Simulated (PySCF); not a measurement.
Gas-phase reaction: P4 + 4 HPO3 ⇌ 4 HPO2 + 4 PO

Energies from PySCF (xtb for GFN2), thermal terms from the rigid-rotor harmonic-oscillator model, ideal gas at 1 bar. † marks an energy on the PBE0/def2-TZVP geometry and frequencies; other levels use their own. CCSD(T) freezes the core. Open shells (unrestricted): PO (multiplicity 2, electronic degeneracy 4); the rest are closed-shell singlets. GFN2 has no spin-polarisation term. Spin-orbit splitting is ignored; it lowers the true energy and changes the entropy of PO. HPO3, HPO2: computed as isolated molecules; such fragments, hydroxides, amides, oligomers or adducts are transient or little studied in the gas. CCSD(T) isn't extrapolated to the basis-set limit; its ΔH°(298 K) is 557.1 kJ in def2-SVP and 747.3 kJ in def2-TZVPP. The harmonic model lacks anharmonicity and excited electronic states, which grow with temperature; levels with a mode under 35 cm⁻¹ are left out. Internal rotation in HPO3, HPO2 is treated as a harmonic vibration of one conformer, which makes the entropy rough.

ΔH° and ΔS° at 298 K: CCSD(T)/def2-TZVPP† 747 kJ, 547 J/K; GFN2-xTB 440 kJ, 533 J/K; PBE/def2-TZVP† 802 kJ, 547 J/K; LDA/def2-TZVP† 1000 kJ, 547 J/K; ωB97M-V/def2-TZVP† 745 kJ, 547 J/K.

**Question.** With the heat capacities included, give log10 K (1 bar) at 800, 1200, 1600, 1800, 2000 K from CCSD(T)/def2-TZVPP†, GFN2-xTB, PBE/def2-TZVP†, LDA/def2-TZVP†, ωB97M-V/def2-TZVP†.

**Answer.** 
```csv
T (K),CCSD(T)/def2-TZVPP†,GFN2-xTB,PBE/def2-TZVP†,LDA/def2-TZVP†,ωB97M-V/def2-TZVP†
800,-20.4,-1.2,-23.9,-36.9,-20.2
1200,-4.3,8.0,-6.7,-15.4,-4.2
1600,3.5,12.5,1.8,-4.7,3.6
1800,6.1,14.0,4.6,-1.2,6.2
2000,8.2,15.1,6.8,1.6,8.3
```
